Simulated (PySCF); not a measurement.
Gas-phase reaction: 3 SnH₃F + 2 SnF₃ + HF → 5 SnH₂F₂

Computed with PySCF and rigid-rotor harmonic-oscillator thermochemistry at 1 bar. † marks an energy on the PBE0/def2-TZVP geometry and frequencies; other levels use their own. MP2 and CCSD(T) freeze the core. Open shells (unrestricted): SnF₃ (multiplicity 2); the rest are closed-shell singlets. B3LYP is the form with VWN-RPA correlation. Sn: scalar-relativistic def2 core potential, no spin-orbit coupling. SnH₃F, SnF₃, SnH₂F₂: computed as isolated molecules; such fragments, hydroxides, amides, oligomers or adducts are transient or little studied in the gas. MP2 isn't extrapolated to the basis-set limit. CCSD(T) isn't extrapolated to the basis-set limit.

| level | ΔH°(298 K), kJ |
|---|---|
| B3LYP/def2-TZVP† | -226 |
| BLYP/def2-TZVP† | -202 |
| CCSD(T)/def2-SVP† | … |
| MP2/def2-TZVPP† | … |
| PBE/def2-SVP | … |
| PBE/def2-TZVP† | -213 |
| PBE0/def2-QZVP† | -230 |
| PBE0/def2-SVP† | -234 |
| PBE0/def2-TZVP | -233 |
| LDA/def2-TZVP† | -251 |
| ωB97M-V/def2-TZVP† | … |

Task: Complete the blanks.

Result: 
- CCSD(T)/def2-SVP†, ΔH°(298 K), kJ: -257
- MP2/def2-TZVPP†, ΔH°(298 K), kJ: -257
- PBE/def2-SVP, ΔH°(298 K), kJ: -216
- ωB97M-V/def2-TZVP†, ΔH°(298 K), kJ: -252
